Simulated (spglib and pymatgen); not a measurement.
Space group I4/mcm (No. 140); a = b = 5.3407 Å, c = 10.2859 Å, α = β = γ = 90.00°

| atom | site | symmetry | x | y | z |
|---|---|---|---|---|---|
| Cd | 4a | 422 | 0.0000 | 0.0000 | 0.2500 |
| Cu | 4d | m.mm | 0.0000 | 0.5000 | 0.0000 |
| F | 16l | ..m | 0.1814 | 0.3186 | 0.1276 |

All Cd atoms are moved by 0.15 Å along [110], the rest is kept.

Give the symmetry of the changed crystal and its independent sites.

Orthorhombic, point group mm2 (order 4, from 16), Pearson symbol oF48. Geometry alone; nothing is said of energy. Sites in one of the equivalent settings:

Space group Fmm2 (No. 42); a = c = 7.5529 Å, b = 10.2859 Å, α = β = γ = 90.00°

| atom | site | symmetry | x | y | z |
|---|---|---|---|---|---|
| Cd | 8b | ..2 | 0.2500 | 0.2500 | 0.2699 |
| Cu | 4a | mm2 | 0.0000 | 0.0000 | 0.0000 |
| Cu | 4a | mm2 | 0.5000 | 0.5000 | 0.5000 |
| F | 8c | m.. | 0.0000 | 0.1276 | 0.3186 |
| F | 8c | m.. | 0.0000 | 0.3724 | 0.1814 |
| F | 16e | 1 | 0.1814 | 0.1276 | 0.0000 |

Structure: Materials Project mp-9075, relaxed with DFT. (spglib and pymatgen; tolerance 0.01 Å.)
